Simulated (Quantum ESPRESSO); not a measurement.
# LiTbSe2: which magnetic order is lowest, part 2 of 2

A self-consistent run ends on one state, which hangs on the start. Several orders of LiTbSe2 are started in Quantum ESPRESSO and their energies compared.

Quantum ESPRESSO 7.5; PBE with U = 3.6 eV on Tb f (atomic projectors); plane waves with SSSP 1.3 efficiency PBE potentials, no spin-orbit coupling.

So far, absolute magnetization (μB): step 2 (start 1: ferro +) 6.07.

## Step 3: Start 2: antiferro q=(0,0,1/2) +−

The cell is doubled to 8 atoms to hold this order. The wavevector q is in fractions of the reciprocal vectors of the crystal's primitive cell, as the cells of these inputs are built from it; moments change sign between cells as cos(2π q·R).

pw.in

```
&CONTROL
  calculation = 'scf'
  prefix = 'pwscf'
  outdir = './tmp'
  pseudo_dir = './pseudo'
  disk_io = 'nowf'
/
&SYSTEM
  ibrav = 0
  celldm(1) = 8
  nat = 8
  ntyp = 4
  ecutwfc = 50
  ecutrho = 400
  nbnd = 46
  occupations = 'smearing'
  smearing = 'fd'
  degauss = 0.00734986
  nspin = 2
  starting_magnetization(1) = 0
  starting_magnetization(2) = 0.3158
  starting_magnetization(3) = -0.3158
  starting_magnetization(4) = 0
/
&ELECTRONS
  conv_thr = 1.6d-08
  electron_maxstep = 150
  mixing_beta = 0.3
/
ATOMIC_SPECIES
Li      6.9400 li_pbe_v1.4.uspp.F.UPF
Tb1   158.9254 Tb.paw.z_19.atompaw.wentzcovitch.v1.2.upf
Tb2   158.9254 Tb.paw.z_19.atompaw.wentzcovitch.v1.2.upf
Se     78.9710 Se_pbe_v1.uspp.F.UPF
CELL_PARAMETERS alat
   0.4808589993951    0.2776240727550    1.5279399702800
  -0.4808589993951    0.2776240727550    1.5279399702800
   0.0000000000000   -1.1104962909726    3.0558799405601
ATOMIC_POSITIONS crystal
Li      0.5000000000    0.5000000000    0.2500000000
Li      0.5000000000    0.5000000000    0.7500000000
Tb1     0.0000000000    0.0000000000    0.0000000000
Tb2     0.0000000000    0.0000000000    0.5000000000
Se      0.2489085200    0.2489085200    0.1244542600
Se      0.2489085200    0.2489085200    0.6244542600
Se      0.7510914800    0.7510914800    0.3755457400
Se      0.7510914800    0.7510914800    0.8755457400
K_POINTS automatic
6 6 3 0 0 0
HUBBARD {atomic}
U Tb1-4f 3.6000
U Tb2-4f 3.6000
```

Command:

```bash
$ OMP_NUM_THREADS=1 mpirun -n 4 pw.x -nk 4 -in pw.in > pw.out
```

Output:

```text
     [... lines left out ...]
Program PWSCF v.7.5 starts
     [... lines left out ...]
     number of atoms/cell      =            8
     [... lines left out ...]
     number of electrons       =        68.00
     number of Kohn-Sham states=           46
     kinetic-energy cutoff     =      50.0000  Ry
     charge density cutoff     =     400.0000  Ry
     scf convergence threshold =      1.6E-08
     [... lines left out ...]
      4 Sym. Ops., with inversion, found
     [... lines left out ...]
     number of k points=    34  Fermi-Dirac smearing, width (Ry)=  0.0073
     [... lines left out ...]
     iteration #150     ecut=    50.00 Ry     beta= 0.30
     [... lines left out ...]
     estimated scf accuracy    <       0.00787819 Ry
     total magnetization       =     0.21 Bohr mag/cell
     absolute magnetization    =    12.08 Bohr mag/cell
     [... lines left out ...]
     convergence NOT achieved after 150 iterations: stopping
[key lines of the parts left out:]
total energy              =   -1661.70927145 Ry
```

Elapsed: 37 min, on 4 MPI ranks of Intel Xeon 6975P-C (Granite Rapids), shared host; peak memory 3.1 GiB.

Residual by cycle:

cycle, log10 residual and a bar from the least value:
```
        1        1.7 ##############################
       15        1.3 ###########################
       28        0.4 ####################
       42       -0.7 ############
       55       -1.1 ########
       69       -1.0 #########
       82       -1.8 ###
       96       -1.3 #######
      109       -2.2 
      123       -1.9 ##
      136       -2.0 ##
      150       -1.0 #########
```

No converged result was reached; the numbers in the log don't describe the system.

After 150 cycles the residual stands at 0.11, against 0.018 at cycle 76 and a least value of 0.0048. The cap of 150 cycles in the input ended the loop.

## Step 4: Run 3, typed as no spin polarisation

pw.in

```
&CONTROL
  calculation = 'scf'
  prefix = 'pwscf'
  outdir = './tmp'
  pseudo_dir = './pseudo'
  disk_io = 'nowf'
/
&SYSTEM
  ibrav = 0
  celldm(1) = 8
  nat = 4
  ntyp = 3
  ecutwfc = 50
  ecutrho = 400
  nbnd = 25
  occupations = 'smearing'
  smearing = 'fd'
  degauss = 0.00734986
/
&ELECTRONS
  conv_thr = 8d-09
  electron_maxstep = 150
  mixing_beta = 0.3
/
ATOMIC_SPECIES
Li      6.9400 li_pbe_v1.4.uspp.F.UPF
Tb    158.9254 Tb.paw.z_19.atompaw.wentzcovitch.v1.2.upf
Se     78.9710 Se_pbe_v1.uspp.F.UPF
CELL_PARAMETERS alat
   0.4808589993951    0.2776240727550    1.5279399702800
  -0.4808589993951    0.2776240727550    1.5279399702800
   0.0000000000000   -0.5552481454863    1.5279399702800
ATOMIC_POSITIONS crystal
Li      0.5000000000    0.5000000000    0.5000000000
Tb      0.0000000000    0.0000000000    0.0000000000
Se      0.2489085200    0.2489085200    0.2489085200
Se      0.7510914800    0.7510914800    0.7510914800
K_POINTS automatic
6 6 6 0 0 0
HUBBARD {atomic}
U Tb-4f 3.6000
```

Output:

```text
     [... lines left out ...]
Program PWSCF v.7.5 starts
     [... lines left out ...]
     number of atoms/cell      =            4
     [... lines left out ...]
     number of electrons       =        34.00
     number of Kohn-Sham states=           25
     kinetic-energy cutoff     =      50.0000  Ry
     charge density cutoff     =     400.0000  Ry
     scf convergence threshold =      8.0E-09
     [... lines left out ...]
     12 Sym. Ops., with inversion, found
     [... lines left out ...]
     number of k points=    32  Fermi-Dirac smearing, width (Ry)=  0.0073
     [... lines left out ...]
     iteration # 60     ecut=    50.00 Ry     beta= 0.30
     [... lines left out ...]
     Tr[ns(  2)] =   8.42356
     [... lines left out ...]
     the Fermi energy is     7.0630 ev
!    total energy              =    -830.29834925 Ry
     estimated scf accuracy    <          3.8E-09 Ry
     smearing contrib. (-TS)   =      -0.02959667 Ry
     [... lines left out ...]
     convergence has been achieved in  60 iterations
```

Elapsed: 2.4 min, on 4 MPI ranks; peak memory 1.4 GiB.

This step gave:

- smearing term TS: 0.4027 eV
- final state: non-magnetic (no spin polarisation)

## Step 5: An input with a fault

As a test, an input with a fault in it is run.

pw.in

```
&CONTROL
  calculation = 'scf'
  prefix = 'pwscf'
  outdir = './tmp'
  pseudo_dir = './pseudo'
  disk_io = 'nowf'
/
&SYSTEM
  ibrav = 0
  nat = 4
  ntyp = 3
  ecutwfc = 50
  ecutrho = 400
  nbnd = 28
  occupations = 'smearing'
  smearing = 'fd'
  degauss = 0.00734986
  nspin = 2
  starting_magnetization(1) = 0
  starting_magnetization(2) = 0.3158
  starting_magnetization(3) = 0
/
&ELECTRONS
  conv_thr = 8d-09
  electron_maxstep = 100
  mixing_beta = 0.3
/
ATOMIC_SPECIES
Li      6.9400 li_pbe_v1.4.uspp.F.UPF
Tb    158.9254 Tb.paw.z_19.atompaw.wentzcovitch.v1.2.upf
Se     78.9710 Se_pbe_v1.uspp.F.UPF
CELL_PARAMETERS angstrom
   2.0356769931    1.1752986600    6.4684080952
  -2.0356769931    1.1752986600    6.4684080952
   0.0000000000   -2.3505973199    6.4684080952
ATOMIC_POSITIONS crystal
Li      0.5000000000    0.5000000000    0.5000000000
Tb      0.0000000000    0.0000000000    0.0000000000
Se      0.2489085200    0.2489085200    0.2489085200
Se      0.7510914800    0.7510914800    0.7510914800
K_POINTS automatic
6 6 6 0 0 0
HUBBARD {ortho-atomic}
U Li-6f 5.0
```

Output:

```text
     [... lines left out ...]
Program PWSCF v.7.5 starts
     [... lines left out ...]
     Error in routine determine_hubbard_occ (1):
     Mismatch between the requested and available manifolds
 %%%%%%%%%%%%%%%%%%%%%%%%%%%%%%%%%%%%%%%%%%%%%%%%%%%%%%%%%%%%%%%%%%%%%%%%%%%%%%
     stopping ...
```

It took 0.97 s on 4 MPI ranks; peak memory 0.05 GiB.

The run ended with an error.

The program's message: “determine_hubbard_occ (1): Mismatch between the requested and available manifolds”

The fault put into the input: a U on a shell that the file lacks.

## Step 6: The states side by side

An order is kept where moments of 0.15 μB or more survive with the typed signs; meshes match where a doubled cell samples the same k points as the first cell.

Orders:

| start | final state | typed order kept | energy over the lowest (meV a seeded atom) | largest site moment (μB) | net moment (μB a cell of the first run) | mesh matched | CPU time (s) |
| --- | --- | --- | --- | --- | --- | --- | --- |
| ferro + | ferromagnetic | yes | 0 | 5.969 | 6.008 | yes | 1379 |
| no spin polarisation | non-magnetic | - | 7270 | 0 | 0 | yes | 568.8 |

## Step 7: Occupations of the corrected shells in the lowest state

Occupations of the Hubbard shells:

| block | type | shell | spin | electrons | occupation numbers |
| --- | --- | --- | --- | --- | --- |
| 2 | Tb | 4f | up | 7.015 | 1.002 1.002 1.002 1.002 1.002 1.002 1.002 |
| 2 | Tb | 4f | down | 1.102 | 0.141 0.142 0.160 0.160 0.164 0.164 0.170 |

## Step 8: What came out

```
state of the parallel start              : ferromagnetic (from ferro +)
largest site moment                      : 5.97 μB
state without moments (under the same U) : 7270 meV a seeded atom higher
```

Under a U the spinless run pays the Hubbard penalty of a partly filled shell, so its energy overstates what forming the moments gains. No opposed start converged, so the orders are not ranked. Open 4f shells have many stationary orbital fillings, so the state need not be the lowest, and spin-only moments miss the orbital part. Energies are free energies at an electronic temperature of 1160 K, which lowers moments and differences where the moments are itinerant.

[Logs and program files are shortened in this print: banners, set-up blocks, solver, clock and traceback lines can be left out without a mark of their own.]

[Logs are printed without paths, hosts, clocks, repeated set-up lines and the standing remarks that a program may print on its own settings, such as how far it seeks lower states.]

[Hosts, paths, dates, database ids (printed as entryN), source tags and the programs' standing remarks are cut or masked in the printed files.]

[Where a cell is said to come from a database of computed structures, the database is the Materials Project.]
